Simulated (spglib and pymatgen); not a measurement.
**CaTiF5: one structure**

```
CaTiF5
1.0
    4.54465    -3.30655     0.00000
    4.54465     3.30655     0.00000
   -3.21284     0.00000     6.96537
Ca Ti F
2 2 10
Direct
  0.45780   0.54220   0.25000
  0.54220   0.45780   0.75000
  0.00000   0.00000   0.00000
  0.00000   0.00000   0.50000
  0.20886   0.24938   0.11846
  0.79114   0.75062   0.88154
  0.75062   0.79114   0.38154
  0.24938   0.20886   0.61846
  0.09612   0.90388   0.25000
  0.90388   0.09612   0.75000
  0.29035   0.68771   0.53048
  0.70965   0.31229   0.46952
  0.31229   0.70965   0.96952
  0.68771   0.29035   0.03048
```

Question: Compute the reciprocal basis b1, b2, b3 (a_i·b_j = 2π δ_ij).

Answer: rows in 1/Å:
```
 0.6913  -0.9501   0.3189
 0.6913   0.9501   0.3189
 0.0000   0.0000   0.9021
```

Zone volume 1.185 Å⁻³.

Question: How many irreducible k-points remain of a Γ-centred 10×10×8 mesh, with time reversal?

Answer: 227 of 800.

Structure: Materials Project mp-8395, relaxed with DFT. Worked out with spglib and pymatgen to 0.01 Å.
